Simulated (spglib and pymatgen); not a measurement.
Simulated powder pattern, Cu Kα1, λ = 1.54056 Å (kinematic, ideal powder, no thermal factors, no anomalous dispersion; the 14 strongest lines at most, above 1 %, up to 2θ = 90°):

```tsv
2θ (°)	I/Imax (%)
22.99	9.1
23.52	11
26.22	15
32.84	18
33.12	100
34.15	21
46.98	14
48.10	18
49.61	10
54.73	14
58.50	9.4
58.81	8.2
59.35	11
60.48	21
```

### Question
To which candidate does the pattern belong?
A. CrInO3, Pnma (No. 62), a = 5.4501 Å, b = 7.7299 Å, c = 5.2472 Å, α = β = γ = 90.00°
B. LaInO3, Pnma (No. 62), a = 5.9538 Å, b = 8.2542 Å, c = 5.7362 Å, α = β = γ = 90.00°
C. Ta2CrO6, P4₂/mnm (No. 136), a = b = 4.6986 Å, c = 9.1297 Å, α = β = γ = 90.00°
D. Ba3CrO5, I4/mcm (No. 140), a = b = 7.3335 Å, c = 11.7473 Å, α = β = γ = 90.00°

### Answer
A, CrInO3, Pnma (No. 62), a = 5.4501 Å, b = 7.7299 Å, c = 5.2472 Å, α = β = γ = 90.00°

Other candidates: Ta2CrO6, DFT-relaxed, Materials Project mp-21512; LaInO3, DFT-relaxed, Materials Project mp-11623; Ba3CrO5, DFT-relaxed, Materials Project mp-19197.

Structure: Materials Project mp-756147, relaxed with DFT. By spglib and pymatgen, symprec 0.01 Å.
